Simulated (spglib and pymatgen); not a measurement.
Space group Fm-3m (No. 225); a = b = c = 8.8245 Å, α = β = γ = 90.00°

```json
[
 {"atom": "Na", "site": "4b", "symmetry": "m-3m", "x": "0.5000", "y": "0.5000", "z": "0.5000"},
 {"atom": "Tl", "site": "8c", "symmetry": "-43m", "x": "0.2500", "y": "0.2500", "z": "0.2500"},
 {"atom": "Mo", "site": "4a", "symmetry": "m-3m", "x": "0.0000", "y": "0.0000", "z": "0.0000"},
 {"atom": "F", "site": "24e", "symmetry": "4m.m", "x": "0.0000", "y": "0.0000", "z": "0.2386"}
]
```

Q: Describe the stacking of atomic layers parallel to (111) and the surface mesh of an ideal cut.

A: Surface mesh 6.240 Å × 6.240 Å, angle 120.0°, area 33.72 Å². The stacking repeats (up to a lateral shift) every 5.095 Å. Layers (atoms within 0.1 Å grouped), per mesh:

```csv
layer,height (Å),atoms,gap to next (Å)
1,0.00,Na,1.32
2,1.32,Tl F3,1.23
3,2.55,Mo,1.23
4,3.78,F3 Tl,1.32
```

The structure is the DFT-relaxed one (GGA, GGA+U or r2SCAN) of Materials Project entry mp-555970. Analysis: spglib and pymatgen, 0.01 Å.
